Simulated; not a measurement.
H2GeS, SMILES `[SH][GeH]` (lower singlet; H–S–Ge–H torsion 180°) (charge 0, multiplicity 1). This singlet lies 1.71 eV below the relaxed triplet at the level composite: frozen-core CCSD(T) with HF/cc-pVQZ and the correlation energy extrapolated as X^-3 from cc-pVTZ and cc-pVQZ, plus CCSDT(Q) minus CCSD(T) in cc-pVDZ // PBE0-D3(BJ)/def2-TZVP.

Cartesian coordinates (Å):
```xyz
4

S     -0.8413    -0.3994     0.5112
Ge     0.8254     0.4875    -0.6417
H     -1.8332     0.0731    -0.2641
H      1.8490    -0.1611     0.3946
```
Charge 0, multiplicity 1.

Problem. Give the natural occupations of the active orbitals, the CASSCF energy and the corrected energy for frozen-core fic-MRCISD+Q@CASSCF(10e,9o)/cc-pVTZ // PBE0-D3(BJ)/def2-TZVP.

Solution. 
```json
{
 "natural_occupations": "1.99, 1.98, 1.98, 1.97, 1.94, 0.06, 0.03, 0.02, 0.02",
 "CASSCF energy": "-2474.1899 Ha",
 "corrected_energy": "-2474.5172 Ha",
 "weight_of_the_reference": "0.900"
}
```
